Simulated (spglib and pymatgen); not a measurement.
Space group I-43d (No. 220); a = 10.559 Å, b = 10.559 Å, c = 10.559 Å, α = 90.00°, β = 90.00°, γ = 90.00°

```json
[
 {"atom": "Li", "site": "12b", "symmetry": "-4..", "x": "0.1250", "y": "0.5000", "z": "0.2500"},
 {"atom": "Li", "site": "48e", "symmetry": "1", "x": "0.0945", "y": "0.1303", "z": "0.2896"},
 {"atom": "Pd", "site": "16c", "symmetry": ".3.", "x": "0.0442", "y": "0.0442", "z": "0.0442"}
]
```

### Question
How many optical modes are there at Γ, of which symmetry, and which show in IR and Raman spectra?

### Answer
Point group -43m, 38 atoms in the primitive cell, 114 modes. Γ = 4A1 + 5A2 + 9E + 14T1 + 15T2. Acoustic: T2. IR active: 14T2. Raman active: 4A1 + 9E + 14T2. Silent: 5A2 + 14T1. (Labels as in phonopy's character tables, standard setting.)

Coordinates from mp-1197547 of the Materials Project (computed, not measured). (spglib and pymatgen; tolerance 0.01 Å.)
